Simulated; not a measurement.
# A self-consistent single point of the (101) slab of Be3P2 (parent structure as set up here; 10 atoms in the cell) with the unnamed code

Level of theory: LDA (PW92), default PAW files made with PBE (plane waves; the unnamed code).

The input file:

Input for the unnamed code:
```yaml
crystal:
  lattice:
    - [3.470138, 0.000000, 0.000000]
    - [1.735069, 6.186036, 0.000000]
    - [0.000000, 0.000000, 20.202000]
  atoms:
    - { symbol: Be, position: [0.676826, 0.856332, 0.471419] }
    - { symbol: Be, position: [0.351005, 0.507973, 0.468860] }
    - { symbol: Be, position: [0.002647, 0.204690, 0.473978] }
    - { symbol: Be, position: [0.294831, 0.620322, 0.601445] }
    - { symbol: Be, position: [0.969010, 0.271963, 0.598886] }
    - { symbol: Be, position: [0.620651, 0.968680, 0.604000] }
    - { symbol: P, position: [0.503918, 0.202148, 0.416815] }
    - { symbol: P, position: [0.231729, 0.746525, 0.396000] }
    - { symbol: P, position: [0.121923, 0.966138, 0.546837] }
    - { symbol: P, position: [0.849734, 0.510515, 0.526027] }
basis:
  ecutwfc: 420.0
kpoints:
  mp_grid:
    grid: [8, 8, 1]
hamiltonian:
  xc: lda
  pseudopotentials:
    kind: paw
scf:
  occupations:
    method: gaussian
    width: 0.272
output:
  forces: true
  eigenvalues: true
  stress: true
```

Log, with long lists cut:

```
WARN the atoms were moved onto the symmetric positions of the space group found under crystal.symmetry.tolerance 1.0e-5 (fractional …
WARN dft: RAYON_NUM_THREADS=1 ignored (pool sized by the plan → 1); use --threads N
Pseudopotentials: kind: paw
Pseudopotential: Be, paw, valence charge 2
Pseudopotential: P, paw, valence charge 5
Crystal: 10 atoms, lattice volume = 433.664 Å³
Basis set: ecut = 420 eV, 8479 PW (Γ)
Bands: 26, of which v1, the nominal top of the filled ones, is band 16 counted from 1 (15 counted from 0)
Symmetry: 2 space group operations
Space group: Cm (ITA 8), of the structure as read, at distance tolerance 7.6e-5 Å
k-points: 21 of 64 (time reversal used)
PAW frozen core: Be, regenerated for the run's functional, and the local potential with it
PAW frozen core: P, regenerated for the run's functional, and the local potential with it
Initial density: superposition of atomic densities (neutral atoms: chi_scale 0, normalization atom), corrected by the library's trained network
Initial wavefunctions: pseudopotential atomic-orbital guess
Eigensolver: davidson
Functional: x = slater, c = lda
SCF iter   1: F=—  HF=-3427.721831 eV  |F-HF|=—  |Δ(HF+E_count)|=         —  Δρ=4.25e-3  dr2=1.09e0  ethr=1.77e-3  ⟨swp⟩=14.2  Hψ=5203  notcnv=0
all-band conjugate gradients solve this SCF's bands
preconditioner: auto → LDOS
SCF iter   2: F=—  HF=-3427.657703 eV  |F-HF|=—  |Δ(HF+E_count)|=   6.41e-2  Δρ=1.78e-3  dr2=2.76e-2  ethr=1.77e-3  ⟨swp⟩=1.0  Hψ=714  notcnv=0  defer=1
SCF iter   3: F=—  HF=-3427.655174 eV  |F-HF|=—  |Δ(HF+E_count)|=   2.53e-3  Δρ=5.60e-4  dr2=5.86e-3  ethr=8.64e-5  ⟨swp⟩=2.6  Hψ=823  notcnv=0  defer=1
SCF iter   4: F=—  HF=-3427.654417 eV  |F-HF|=—  |Δ(HF+E_count)|=   7.57e-4  Δρ=2.11e-4  dr2=8.20e-4  ethr=1.83e-5  ⟨swp⟩=2.3  Hψ=774  notcnv=0  defer=1
SCF iter   5: F=—  HF=-3427.654304 eV  |F-HF|=—  |Δ(HF+E_count)|=   1.13e-4  Δρ=7.03e-5  dr2=7.24e-5  ethr=2.56e-6  ⟨swp⟩=2.1  Hψ=817  notcnv=0  defer=1
SCF iter   6: F=—  HF=-3427.654312 eV  |F-HF|=—  |Δ(HF+E_count)|=   8.15e-6  Δρ=2.66e-5  dr2=8.89e-6  ethr=2.26e-7  ⟨swp⟩=2.2  Hψ=837  notcnv=0  defer=1
SCF iter   7: F=—  HF=-3427.654311 eV  |F-HF|=—  |Δ(HF+E_count)|=   4.07e-7  Δρ=7.25e-6  dr2=8.22e-7  ethr=2.78e-8  ⟨swp⟩=2.4  Hψ=870  notcnv=0  defer=1
SCF iter   8: F=-3427.654312 eV  HF=-3427.654312 eV  |F-HF|=2.45e-8  |Δ(HF+E_count)|=   1.41e-7  Δρ=2.51e-6  dr2=6.25e-8  ethr=3.13e-10  ⟨swp⟩=16.0  Hψ=3603  notcnv=0
SCF 1 converged in 8 iterations: F = -3427.654312 eV  dr2 = 6.25e-8
SCF converged after 8 iterations
Free energy (F): -3427.654312 eV
Harris-Foulkes:  -3427.654312 eV  (|F-HF|=2.45e-8)
Internal energy: -3427.482225 eV  (E = F + TS)
E sigma→0 (E₀):  -3427.568268 eV
Entropy (-TS):   -0.172087 eV (-17.209 meV/atom)
Fermi energy:    -1.618569 eV
--- Per-component energies (eV) ---
  E_band       = -212.772016
  E_kinetic    = 392.732236
  E_local      = -8033.617263  (includes V_loc(G=0)·N_el)
  E_nonlocal   = 170.592671
  E_hartree    = 3828.933436
  E_xc         = -354.342866
  E_vxc        = -358.263523  (∫ρ·V_xc dr)
  E_paw        = -2490.514477  (= ΣΔE_a)
  E_vpaw       = -42.076631  (= ΣTr[D̂ρ^β])
  E_aug_tail   = 0.000008  (compensation charges beyond the density's cutoff)
  E_ewald      = 3058.082900
  E_core_change = 0.651129  (= ΣΔE_core)
  E_smearing   = -0.172087  (= −TS)
  E_closure    = 0.000000  (closes the sum)
  Σ components = -3427.654312   (vs F -3427.654312, Δ=0.00e0)
--- Forces (eV/Å), atoms counted from 1 ---
  atom   1  Be     0.00000000    -0.11069603    -0.95814923
  atom   2  Be     0.00000000     0.06794002    -0.27824977
  atom   3  Be     0.00000000     0.67651294    -0.53895194
  atom   4  Be     0.00000000    -0.32532665    -1.41625850
  atom   5  Be     0.00000000    -0.18422286    -0.12731302
  atom   6  Be     0.00000000     0.21837587    -0.29388712
  atom   7  P      0.00000000    -0.58588003    -0.36870121
  atom   8  P      0.00000000     0.51385179     0.47401008
  atom   9  P      0.00000000    -0.57523438     1.73994095
  atom  10  P      0.00000000     0.30467689     1.76758740
  max |Σ_I F_I| component: 2.76e-5 eV/Å
--- Stress (GPa, compression-positive) ---
       -1.791598       0.000000       0.000000
        0.000000      -2.019715      -0.513316
        0.000000      -0.513316      -0.214792
  P = ⅓ Tr σ = -1.3420 GPa (-13.420 kbar)
  The stress holds the Pulay correction. Without it, at fixed plane waves, as pw.x and ABINIT print it: P = -1.3529 GPa
--- Band table (eV; the first three rows and the last of 21) ---
  k-point 0: bands = ["-14.8049", "-12.9273", "-12.2011", "-11.0857", "-8.3506", "-7.4210", "-7.1296", "-4.5744", "-4.3825", "-4.1864", "-4.0576", "-3.5536", "-2.1070", "-2.0835", "-1.6401", "-1.4239", "-0.7902", "-0.2855", "-0.0980", "0.4701", [...]
  k-point 1: bands = ["-14.7615", "-13.0542", "-12.1851", "-11.0602", "-8.2970", "-7.4176", "-6.9278", "-4.8299", "-4.5739", "-3.9534", "-3.9321", "-3.4298", "-2.3151", "-2.1022", "-1.9286", "-1.3645", "-0.7722", "-0.5459", "-0.1303", "0.5426", [...]
  k-point 2: bands = ["-14.6338", "-13.3623", "-12.1119", "-11.0844", "-8.0367", "-7.3487", "-6.5636", "-5.1926", "-4.7741", "-3.9350", "-3.6483", "-3.3496", "-2.5404", "-2.2850", "-2.1333", "-1.4174", "-1.0421", "-0.7592", "-0.2262", "0.7078", [...]
  k-point 20: bands = ["-13.1914", "-12.5175", "-11.4438", "-10.5221", "-8.4424", "-7.8829", "-7.0454", "-6.7413", "-5.9980", "-5.0535", "-4.8185", "-4.2754", "-3.4810", "-3.1789", "-2.6939", "-2.2488", "-1.4911", "-1.2014", "-0.6031", "0.0811", [...]
```

The run converged in 8 iterations.

The starting cell was generated: these elements placed on a structure prototype, without a prior relaxation; it need not be a known phase or ordering of this composition. The slab is cut from that crystal, and its faces are unrelaxed. Spin polarisation is off, though cut faces can carry moments; the slab shows no gap. The two faces of this cut differ, and no dipole correction was used. Forces in this geometry exceed 1 eV/Å.
